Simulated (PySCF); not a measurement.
C₃H₈MgS (SMILES C[CH](C)[Mg][SH]), singlet, at a GFN2-xTB geometry (such geometries of metal compounds can be far from the true shape); SVWN5/6-31G, polarisability in PySCF.

Here is a job for PySCF.
```python
from pyscf import gto, scf, dft
from pyscf.prop import polarizability

mol = gto.M(
    atom='''
Mg   -0.795936    0.878452   -0.090328
C    -0.739386   -1.017566   -1.043377
C    -0.728388   -2.035347    0.084767
C     0.576142   -1.047480   -1.803113
H    -1.563712   -1.240219   -1.729496
H    -0.524824   -3.040433   -0.297308
H     0.055954   -1.791596    0.809841
H    -1.690911   -2.059064    0.602938
H     0.557177   -0.356680   -2.650432
H     0.782224   -2.050659   -2.188832
H     1.404316   -0.770536   -1.141472
S     0.957481    1.421035    1.405204
H     0.561088    2.633550    1.765766
''',
    basis='6-31g',
    charge=0,
    spin=0,
    verbose=4,
)

mf = dft.RKS(mol)
mf.xc = 'lda,vwn'
mf.kernel()
alpha = mf.Polarizability().polarizability()[2, 2]
print('alpha_zz =', alpha)
```

What the program printed (banner, timings and long lists left out):

```
site-packages/pyscf/prop/efg/rhf.py:45: UserWarning: Module EFG is under testing
  warnings.warn('Module EFG is under testing')
site-packages/pyscf/prop/efg/dhf.py:30: UserWarning: Module EFG is under testing
  warnings.warn('Module EFG is under testing')
site-packages/pyscf/prop/zfs/uhf.py:40: UserWarning: Module ZFS is under testing
  warnings.warn('Module ZFS is under testing')
site-packages/pyscf/prop/gtensor/uhf.py:43: UserWarning: Module g-tensor is under testing
  warnings.warn('Module g-tensor is under testing')
site-packages/pyscf/prop/gtensor/uks.py:41: UserWarning: Module g-tensor is under testing
  warnings.warn('Module g-tensor is under testing')
site-packages/pyscf/prop/hfc/uks.py:35: UserWarning: Module HFC is under testing
  warnings.warn('Module HFC is under testing')
site-packages/pyscf/prop/magnetizability/rhf.py:39: UserWarning: Module magnetizability is under testing
  warnings.warn('Module magnetizability is under testing')
site-packages/pyscf/prop/magnetizability/uhf.py:37: UserWarning: Module magnetizability is under testing
  warnings.warn('Module magnetizability is under testing')
site-packages/pyscf/prop/magnetizability/rks.py:37: UserWarning: Module magnetizability is under testing
  warnings.warn('Module magnetizability is under testing')
site-packages/pyscf/prop/magnetizability/uks.py:39: UserWarning: Module magnetizability is under testing
  warnings.warn('Module magnetizability is under testing')
site-packages/pyscf/prop/polarizability/uhf.py:34: UserWarning: Module polarizability is under testing
  warnings.warn('Module polarizability is under testing')
site-packages/pyscf/prop/polarizability/rks.py:29: UserWarning: Module polarizability is under testing
  warnings.warn('Module polarizability is under testing')
site-packages/pyscf/prop/polarizability/uks.py:29: UserWarning: Module polarizability is under testing
  warnings.warn('Module polarizability is under testing')
PySCF version 2.14.0

[INPUT] verbose = 4
[INPUT] num. atoms = 13
[INPUT] num. electrons = 54
[INPUT] charge = 0
[INPUT] spin (= nelec alpha-beta = 2S) = 0
[INPUT] symmetry False subgroup None
[INPUT] Mole.unit = angstrom
[INPUT] Symbol           X                Y                Z      unit          X                Y                Z       unit  Magmom
[...]
nuclear repulsion = 239.774109925703
number of shells = 45
number of NR pGTOs = 190
number of NR cGTOs = 69
basis = 6-31g
ecp = {}

******** <class 'pyscf.dft.rks.RKS'> ********
method = RKS
initial guess = minao
damping factor = 0
level_shift factor = 0
DIIS = <class 'pyscf.scf.diis.CDIIS'>
diis_start_cycle = 1
diis_space = 8
diis_damp = 0
SCF conv_tol = 1e-09
SCF conv_tol_grad = None
SCF max_cycles = 50
direct_scf = True
direct_scf_tol = 1e-13
XC library pyscf.dft.libxc version 7.1.2
    S. Lehtola, C. Steigemann, M. J. T. Oliveira, and M. A. L. Marques,  SoftwareX 7, 1–5 (2018)
XC functionals = lda,vwn
    P. A. M. Dirac,  Math. Proc. Cambridge Philos. Soc. 26, 376 (1930)
    F. Bloch,  Z. Phys. 57, 545 (1929)
    S. H. Vosko, L. Wilk, and M. Nusair,  Can. J. Phys. 58, 1200 (1980)
radial grids:
    Treutler-Ahlrichs [JCP 102, 346 (1995); DOI:10.1063/1.469408] (M4) radial grids

becke partition: Becke, JCP 88, 2547 (1988); DOI:10.1063/1.454033
pruning grids: <function nwchem_prune>
grids dens level: 3
symmetrized grids: False
atomic radii adjust function: <function treutler_atomic_radii_adjust>
small_rho_cutoff = 0
Set gradient conv threshold to 3.16228e-05
Initial guess from minao.
tot grids = 158280
init E= -713.942150392746
[...]
cycle= 1 E= -713.664310982001  delta_E= 0.278  |g|= 0.754  |ddm|= 3.15
[...]
cycle= 2 E= -712.762010677938  delta_E= 0.902  |g|= 1.62  |ddm|= 3.13
[...]
cycle= 3 E= -713.839576306248  delta_E= -1.08  |g|= 0.258  |ddm|= 2.55
[...]
cycle= 4 E= -713.859719131283  delta_E= -0.0201  |g|= 0.149  |ddm|= 0.606
[...]
cycle= 5 E= -713.866102052362  delta_E= -0.00638  |g|= 0.0452  |ddm|= 0.231
[...]
cycle= 6 E= -713.867135064618  delta_E= -0.00103  |g|= 0.0145  |ddm|= 0.0871
[...]
cycle= 7 E= -713.867212882597  delta_E= -7.78e-05  |g|= 0.00336  |ddm|= 0.0273
[...]
cycle= 8 E= -713.867217043029  delta_E= -4.16e-06  |g|= 0.000757  |ddm|= 0.00672
[...]
cycle= 9 E= -713.867217295153  delta_E= -2.52e-07  |g|= 0.000207  |ddm|= 0.00147
[...]
cycle= 10 E= -713.867217314985  delta_E= -1.98e-08  |g|= 2.57e-05  |ddm|= 0.000453
[...]
cycle= 11 E= -713.867217315277  delta_E= -2.92e-10  |g|= 8.41e-06  |ddm|= 7.33e-05
[...]
Extra cycle  E= -713.867217315048  delta_E= 2.29e-10  |g|= 2.61e-05  |ddm|= 5.77e-05
converged SCF energy = -713.867217315048
Isotropic polarizability 90.3160116398
Polarizability anisotropy 23.9218197505
alpha_zz = 81.94070305047453
```
